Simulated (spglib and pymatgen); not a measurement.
Film: CeNi, Cmcm (No. 63), a = 3.5697 Å, b = 10.9111 Å, c = 4.1907 Å, α = β = γ = 90.00°.

Substrate: MgO, Fm-3m (No. 225), a = b = c = 4.1940 Å, α = β = γ = 90.00°; face (001).

Question: Find a small coincidence cell for low-index faces of CeNi on MgO (001), and its misfit.

Answer: Several could match; the one computed here: lattice matching after Zur and McGill, cells up to 250 Å², about 3 % in length and 1 % in angle, strain as put on the film; geometry alone, chemistry at the interface ignored.

```json
[
 {"film face": "(100)", "film meshes": "3", "substrate meshes": "16", "area (Å²)": "140.7", "side 1 (Å)": "4.19", "side 2 (Å)": "33.55", "angle (°)": "90.0", "strain 1 (%)": "+0.1", "strain 2 (%)": "+2.5"},
 {"film face": "(010)", "film meshes": "6", "substrate meshes": "10", "area (Å²)": "87.9", "side 1 (Å)": "4.19", "side 2 (Å)": "20.97", "angle (°)": "90.0", "strain 1 (%)": "+0.1", "strain 2 (%)": "-2.1"},
 {"film face": "(001)", "film meshes": "6", "substrate meshes": "13", "area (Å²)": "114.3", "side 1 (Å)": "10.69", "side 2 (Å)": "10.69", "angle (°)": "90.0", "strain 1 (%)": "-0.2", "strain 2 (%)": "-2.0"},
 {"film face": "(110)", "film meshes": "3", "substrate meshes": "8", "area (Å²)": "70.4", "side 1 (Å)": "4.19", "side 2 (Å)": "16.78", "angle (°)": "90.0", "strain 1 (%)": "+0.1", "strain 2 (%)": "-2.6"}
]
```

MgO: Structure: Materials Project mp-1265, relaxed with DFT.

The structure is the DFT-relaxed one (GGA, GGA+U or r2SCAN) of Materials Project entry mp-21188. Worked out with spglib and pymatgen to 0.01 Å.
